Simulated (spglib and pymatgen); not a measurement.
This cell was written in a non-standard basis with a shifted origin.

```cif
data_PtSeTe
_chemical_formula_sum 'Pt1 Se1 Te1'
_space_group_name_H-M_alt 'P 1'
_space_group_IT_number 1
_cell_length_a 3.90767
_cell_length_b 6.61901
_cell_length_c 6.61901
_cell_angle_alpha 118.502
_cell_angle_beta 107.169
_cell_angle_gamma 126.183
loop_
_space_group_symop_operation_xyz
  'x, y, z'
loop_
_atom_site_label
_atom_site_type_symbol
_atom_site_fract_x
_atom_site_fract_y
_atom_site_fract_z
_atom_site_occupancy
Pt1 Pt 0.55021 0.31016 0.73902 1
Se1 Se 0.31262 0.73923 0.40569 1
Te1 Te 0.81033 0.90361 0.07236 1
```

Question: Reduce this cell to its standard setting and name the space group.

Answer: Trigonal, point group 3m, Pearson symbol hP3; the primitive cell holds 3 atoms. Sites, in one of the equivalent choices of origin:

Space group P3m1 (No. 156); a = b = 3.908 Å, c = 5.342 Å, α = β = 90.00°, γ = 120.00°

| atom | site | symmetry | x | y | z |
|---|---|---|---|---|---|
| Te | 1a | 3m. | 0.0000 | 0.0000 | 0.2526 |
| Pt | 1b | 3m. | 0.3333 | 0.6667 | 0.9925 |
| Se | 1c | 3m. | 0.6667 | 0.3333 | 0.7549 |

Structure: Materials Project mp-1217257, relaxed with DFT. Analysis: spglib and pymatgen, 0.01 Å.
